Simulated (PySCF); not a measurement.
Gas-phase reaction: 3 (CH3)3SiH = 3 H2CSiH2 + 5 H2 + 2 C3H4 (allene)

Computed with PySCF (xtb for GFN2) and rigid-rotor harmonic-oscillator thermochemistry at 1 bar. † marks an energy on the PBE0/def2-TZVP geometry and frequencies; other levels use their own. MP2 freezes the core. All species are closed-shell singlets. H2CSiH2: computed as isolated molecules; such fragments, hydroxides, amides, oligomers or adducts are transient or little studied in the gas. MP2 isn't extrapolated to the basis-set limit; its ΔH°(298 K) is 1449.2 kJ in def2-SVP and 1455.5 kJ in def2-TZVPP. The harmonic model lacks anharmonicity and excited electronic states, which grow with temperature; levels with a mode under 35 cm⁻¹ are left out. Internal rotation in (CH3)3SiH is treated as a harmonic vibration of one conformer, which makes the entropy rough.

ΔH° and ΔS° at 298 K: BLYP/def2-TZVP† 1169 kJ, 878 J/K; GFN2-xTB 1180 kJ, 871 J/K; HF/def2-TZVP† 1410 kJ, 878 J/K; MP2/def2-SVP† 1449 kJ, 878 J/K; MP2/def2-TZVPP† 1455 kJ, 878 J/K; PBE0/def2-SVP† 1516 kJ, 878 J/K.

With the heat capacities included, give log10 K (1 bar) at 500, 800, 1000, 1200, 1800 K from BLYP/def2-TZVP†, GFN2-xTB, HF/def2-TZVP†, MP2/def2-SVP†, MP2/def2-TZVPP†, PBE0/def2-SVP†.


| T (K) | BLYP/def2-TZVP† | GFN2-xTB | HF/def2-TZVP† | MP2/def2-SVP† | MP2/def2-TZVPP† | PBE0/def2-SVP† |
|---|---|---|---|---|---|---|
| 500 | -75.9 | -77.3 | -101.1 | -105.1 | -105.8 | -112.1 |
| 800 | -29.5 | -30.3 | -45.3 | -47.9 | -48.3 | -52.2 |
| 1000 | -14.1 | -14.6 | -26.7 | -28.8 | -29.1 | -32.2 |
| 1200 | -3.9 | -4.2 | -14.4 | -16.1 | -16.4 | -19.0 |
| 1800 | 12.8 | 12.9 | 5.8 | 4.7 | 4.5 | 2.7 |
